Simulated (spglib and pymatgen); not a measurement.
Simulated powder pattern, Fe Kα, λ = 1.93735 Å (kinematic, ideal powder, no thermal factors, no anomalous dispersion; the 14 strongest lines at most, above 1 %, up to 2θ = 90°):

| 2θ (°) | I/Imax (%) |
|---|---|
| 20.74 | 54 |
| 23.29 | 46 |
| 31.01 | 18 |
| 31.62 | 99 |
| 32.20 | 100 |
| 35.87 | 45 |
| 36.64 | 50 |
| 37.78 | 16 |
| 40.98 | 16 |
| 42.66 | 19 |
| 51.44 | 20 |
| 52.98 | 16 |
| 62.51 | 29 |
| 63.53 | 17 |

Question: To which candidate does the pattern belong?
(A) CsAu(IO3)4, C2 (No. 5), a = 14.1654 Å, b = 5.8783 Å, c = 8.6894 Å, α = γ = 90.00°, β = 109.03°
(B) Cs2Hg3I8O, Cm (No. 8), a = 7.5666 Å, b = 22.5096 Å, c = 7.9627 Å, α = γ = 90.00°, β = 108.32°
(C) KAu(IO3)4, P1 (No. 1), a = 5.9051 Å, b = 7.4127 Å, c = 8.2455 Å, α = 104.96°, β = 93.78°, γ = 112.44°
(D) RbAu(IO3)4, C2 (No. 5), a = 13.9210 Å, b = 5.7384 Å, c = 8.5859 Å, α = γ = 90.00°, β = 109.08°

Answer: A, CsAu(IO3)4, C2 (No. 5), a = 14.1654 Å, b = 5.8783 Å, c = 8.6894 Å, α = γ = 90.00°, β = 109.03°

Other candidates: Cs2Hg3I8O, DFT-relaxed, Materials Project mp-1104408; RbAu(IO3)4, DFT-relaxed, Materials Project mp-1188141; KAu(IO3)4, DFT-relaxed, Materials Project mp-557441.

Structure: Materials Project mp-1105854, relaxed with DFT. Worked out with spglib and pymatgen to 0.01 Å.
